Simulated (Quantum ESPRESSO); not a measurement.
# Quantum ESPRESSO run on MgO (P1, 2 atoms in the cell): self-consistent single point

Method: PBE, SSSP 1.1.2 efficiency (PBE) pseudopotentials (plane waves; Quantum ESPRESSO 7.5).

This input was run:

```fortran
&control
 calculation = 'scf'
 prefix = 'scf'
 outdir = './out'
 pseudo_dir = './'
 tprnfor = .true.
 tstress = .true.
/
&system
 ibrav = 0
 celldm(1) = 5.60418283
 nat = 2
 ntyp = 2
 ecutwfc = 55
 ecutrho = 440
 occupations = 'fixed'
 nbnd = 8
/
&electrons
 conv_thr = 1.0d-10
/
ATOMIC_SPECIES
Mg    24.3050  Mg.pbe-n-kjpaw_psl.0.3.0.UPF
O     15.9990  O.pbe-n-kjpaw_psl.0.1.UPF
CELL_PARAMETERS alat
   0.00000000     0.70710678     0.70710678
   0.70710678     0.00000000     0.70710678
   0.70710678     0.70710678     0.00000000
ATOMIC_POSITIONS crystal
Mg    0.00189100   -0.00762200    0.00678600
O     0.49810900    0.50762200    0.49321400
K_POINTS automatic
11 11 11  0 0 0
```

Log, with long lists cut:

```
     file Mg.pbe-n-kjpaw_psl.0.3.0.UPF: wavefunction(s)  3S renormalized
     file O.pbe-n-kjpaw_psl.0.1.UPF: wavefunction(s)  2P renormalized
     G-vector sticks info
     --------------------
     sticks:   dense  smooth     PW     G-vecs:    dense   smooth      PW
     Sum         955     475    151                19579     6855    1243

     bravais-lattice index     =            0
     lattice parameter (alat)  =       5.6042  a.u.
     unit-cell volume          =     124.4577 (a.u.)^3
     number of atoms/cell      =            2
     number of atomic types    =            2
     number of electrons       =         8.00
     number of Kohn-Sham states=            8
     kinetic-energy cutoff     =      55.0000  Ry
     charge density cutoff     =     440.0000  Ry
     scf convergence threshold =      1.0E-10
     mixing beta               =       0.7000
     number of iterations used =            8  plain     mixing
     Exchange-correlation= SLA  PW   PBX  PBC
                           (   1   4   3   4   0   0   0)

     crystal axes: (cart. coord. in units of alat)
               a(1) = (   0.000000   0.707107   0.707107 )
               a(2) = (   0.707107   0.000000   0.707107 )
               a(3) = (   0.707107   0.707107   0.000000 )

     reciprocal axes: (cart. coord. in units 2 pi/alat)
               b(1) = ( -0.707107  0.707107  0.707107 )
               b(2) = (  0.707107 -0.707107  0.707107 )
               b(3) = (  0.707107  0.707107 -0.707107 )

     ./Mg.pbe-n-kjpaw_psl.0.3.0.UPF
     Pseudo is Projector augmented-wave + core cor, Zval =  2.0
     Shape of augmentation charge: PSQ
     Using radial grid of 1129 points,  4 beta functions with:
     Q(r) pseudized with 0 coefficients

     ./O.pbe-n-kjpaw_psl.0.1.UPF
     Pseudo is Projector augmented-wave + core cor, Zval =  6.0
     Shape of augmentation charge: BESSEL
     Using radial grid of 1095 points,  4 beta functions with:
     Q(r) pseudized with 0 coefficients

     atomic species   valence    mass     pseudopotential
     Mg                2.00    24.30500     Mg( 1.00)
     O                 6.00    15.99900     O ( 1.00)

     No symmetry found

   Cartesian axes

     site n.     atom                  positions (alat units)
         1        Mg     tau(   1) = (  -0.0005911   0.0061356  -0.0040524  )
         2        O      tau(   2) = (   0.7076979   0.7009712   0.7111592  )

     number of k points=   666

     Number of k-points >= 100: set verbosity='high' to print them.

     Dense  grid:    19579 G-vectors     FFT dimensions: (  40,  40,  40)

     Smooth grid:     6855 G-vectors     FFT dimensions: (  27,  27,  27)

     Initial potential from superposition of free atoms

     starting charge       7.9991, renormalised to       8.0000

     Self-consistent Calculation

     iteration #  1     ecut=    55.00 Ry     beta= 0.70
     Davidson diagonalization with overlap
     ethr =  1.00E-02,  avg # of iterations =  3.6

     total energy              =     -75.36137108 Ry
     estimated scf accuracy    <       0.38046926 Ry

     iteration #  2     ecut=    55.00 Ry     beta= 0.70
     Davidson diagonalization with overlap
     ethr =  4.76E-03,  avg # of iterations =  2.0

     total energy              =     -75.46740502 Ry
     estimated scf accuracy    <       0.35139648 Ry

     iteration #  3     ecut=    55.00 Ry     beta= 0.70
     Davidson diagonalization with overlap
     ethr =  4.39E-03,  avg # of iterations =  1.2

     total energy              =     -75.53374664 Ry
     estimated scf accuracy    <       0.00150353 Ry

   [... 5 blocks of this kind left out ...]

     iteration #  9     ecut=    55.00 Ry     beta= 0.70
     Davidson diagonalization with overlap
     ethr =  3.53E-10,  avg # of iterations =  1.2

     total energy              =     -75.53589004 Ry
     estimated scf accuracy    <          4.4E-10 Ry

     iteration # 10     ecut=    55.00 Ry     beta= 0.70
     Davidson diagonalization with overlap
     ethr =  5.51E-12,  avg # of iterations =  5.7

     End of self-consistent calculation

     Number of k-points >= 100: set verbosity='high' to print the bands.

     highest occupied, lowest unoccupied level (ev):     5.7577   10.6055

!    total energy              =     -75.53589004 Ry
     estimated scf accuracy    <          4.3E-11 Ry

     The total energy is the sum of the following terms:
     one-electron contribution =      -9.12170257 Ry
     hartree contribution      =      10.17826892 Ry
     xc contribution           =      -9.35199735 Ry
     ewald contribution        =     -26.43693043 Ry
     one-center paw contrib.   =     -40.80352861 Ry

     convergence has been achieved in  10 iterations

     Forces acting on atoms (cartesian axes, Ry/au):

     atom    1 type  1   force =     0.00080238   -0.00845095    0.00553548
     atom    2 type  2   force =    -0.00080238    0.00845095   -0.00553548

     Total force =     0.014332     Total SCF correction =     0.000000

          total   stress  (Ry/bohr**3)                   (kbar)     P=       65.42
   0.00042800   0.00000061  -0.00000040           62.96        0.09       -0.06
   0.00000061   0.00046302   0.00000419            0.09       68.11        0.62
  -0.00000040   0.00000419   0.00044306           -0.06        0.62       65.18

   JOB DONE.
```

The run converged in 10 iterations.

The starting cell comes from a database of computed structures (which also holds hypothetical and non-ambient phases and stackings), without a prior relaxation at this level. Its atoms were displaced at random from the sites of space group no. 225. With a pressure of about 7 GPa the cell is away from its equilibrium volume at this level.

Cost on one core of a shared machine: roughly 60 s.
